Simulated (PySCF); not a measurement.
Gas-phase reaction: 2 PO + 2 H3SiOH + H2O2 → 2 H3SiPH2 + 6 O

Method: PySCF energies plus ideal-gas RRHO corrections (1 bar). S°(298 K) at PBE0/def2-TZVP differs from the NASA 1993 table for H2O2 (-8 J/mol/K); whether the harmonic model or the table's entry is off was not settled. † marks an energy on the PBE0/def2-TZVP geometry and frequencies; other levels use their own. CCSD(T) freezes the core. 6-31G* has spherical d functions here. Open shells (unrestricted): PO (multiplicity 2, electronic degeneracy 4), O (multiplicity 3, electronic degeneracy 9); the rest are closed-shell singlets. Spin-orbit splitting is ignored; it lowers the true energy and changes the entropy of PO, O. No R ln 2 is added for the mirror-image form of H2O2. H3SiOH: computed as isolated molecules; such fragments, hydroxides, amides, oligomers or adducts are transient or little studied in the gas. CCSD(T) isn't extrapolated to the basis-set limit; its ΔH°(298 K) is 1958.2 kJ in def2-SVP and 2189.7 kJ in def2-TZVPP. The harmonic model lacks anharmonicity and excited electronic states, which grow with temperature; levels with a mode under 35 cm⁻¹ are left out. Internal rotation in H3SiOH, H2O2, H3SiPH2 is treated as a harmonic vibration of one conformer, which makes the entropy rough.

```
level               ΔE electronic, kJ  ΔH°(298 K), kJ  ΔS°(298 K), J/K  ΔG°(2500 K), kJ
------------------  -----------------  --------------  ---------------  ---------------
CCSD(T)/def2-SVP†                2013            1958              340              983
HF/6-31G*                         911             852              339             -121
HF/def2-TZVP†                    1089            1034              340               59
M06-2X/def2-TZVP†                2342            2287              340             1312
PBE/def2-TZVP†                   2484            2429              340             1454
ωB97M-V/def2-TZVP†               2334            2279              340             1304
```
ΔH° is lowest at HF/6-31G* and highest at PBE/def2-TZVP†. No reference value is set beside these.
